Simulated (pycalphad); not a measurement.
All values are pycalphad results on the COST 507 light-alloy database (1999) (1 atm), not direct measurements. No gas phase is included, though pure Zn would boil below 1450 K. These are 1990s assessments: newer ones move some temperatures and phases. Diffusion is slow at the low end, where real alloys seldom reach equilibrium.

Molar enthalpy of Zn-0.1Cr (at.%) in equilibrium (SER reference):

```json
[
 {"T (K)": "1450", "H (kJ/mol)": "41.92", "phases": "LIQUID"},
 {"T (K)": "1370", "H (kJ/mol)": "39.41", "phases": "LIQUID"},
 {"T (K)": "1290", "H (kJ/mol)": "36.90", "phases": "LIQUID"},
 {"T (K)": "1210", "H (kJ/mol)": "34.39", "phases": "LIQUID"},
 {"T (K)": "1130", "H (kJ/mol)": "31.88", "phases": "LIQUID"},
 {"T (K)": "1050", "H (kJ/mol)": "29.36", "phases": "LIQUID"},
 {"T (K)": "970", "H (kJ/mol)": "26.85", "phases": "LIQUID"},
 {"T (K)": "890", "H (kJ/mol)": "24.34", "phases": "LIQUID"},
 {"T (K)": "810", "H (kJ/mol)": "21.83", "phases": "LIQUID"},
 {"T (K)": "770", "H (kJ/mol)": "20.58", "phases": "LIQUID"},
 {"T (K)": "730", "H (kJ/mol)": "19.32", "phases": "LIQUID"},
 {"T (K)": "690", "H (kJ/mol)": "10.70", "phases": "HCP_ZN + CRZN17"},
 {"T (K)": "650", "H (kJ/mol)": "9.53", "phases": "HCP_ZN + CRZN17"},
 {"T (K)": "570", "H (kJ/mol)": "7.24", "phases": "HCP_ZN + CRZN17"},
 {"T (K)": "490", "H (kJ/mol)": "5.02", "phases": "HCP_ZN + CRZN17"},
 {"T (K)": "410", "H (kJ/mol)": "2.88", "phases": "HCP_ZN + CRZN17"}
]
```

Cooling from 730 K to 690 K, across the freezing range, releases 8.6 kJ/mol, or 132 J/g. The slope is 31 J/(mol K) in the liquid and 29 J/(mol K) just below the solidus, where it includes any heat of precipitation. Liquidus 726 K, solidus 693 K. Changes were sought between steps of 40 K, so a narrower field can be missed.

Database names, with the compositions (at.%) that they take in these runs: CRZN17: Zn 94 Cr 6. HCP_ZN is hcp (Zn).
